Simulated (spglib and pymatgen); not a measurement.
## CaMg₂ structure problem

A powder of CaMg2 is hexagonal.

Simulated powder pattern, Mo Kα, λ = 0.71073 Å (kinematic, ideal powder, no thermal factors, no anomalous dispersion; the 18 strongest lines at most, above 1 %, up to 2θ = 45°):

```tsv
2θ (°)	I/Imax (%)
13.01	45
14.47	77
15.03	13
15.41	100
15.59	70
16.50	12
22.62	9.2
23.51	37
24.11	27
25.65	33
26.18	30
29.17	10
30.04	17
30.61	9.0
31.11	11
35.47	9.4
35.89	14
36.98	9.0
```

What lattice and cell parameters give these lines?

Centring P, a = 6.276 Å, b = 6.276 Å, c = 9.907 Å, α = 90.00°, β = 90.00°, γ = 120.00°. Lines: 13.01° (1 1 -2 0), 14.47° (1 0 -1 3), 15.03° (2 0 -2 0), 15.41° (1 1 -2 2), 15.59° (2 0 -2 1), 16.50° (0004), 22.62° (3 0 -3 0), 23.51° (2 1 -3 3), 24.11° (3 0 -3 2), 25.65° (2 0 -2 5), 26.18° (2 2 -4 0), 29.17° (2 0 -2 6), 30.04° (3 1 -4 3), 30.61° (4 0 -4 1), 31.11° (2 2 -4 4), 35.47° (3 2 -5 3), 35.89° (4 1 -5 2), 36.98° (4 0 -4 5). The structure behind the pattern has space group P6₃/mmc (No. 194); the lines alone need not fix it.

Coordinates from mp-2432 of the Materials Project (computed, not measured). Analysis: spglib and pymatgen, 0.01 Å.
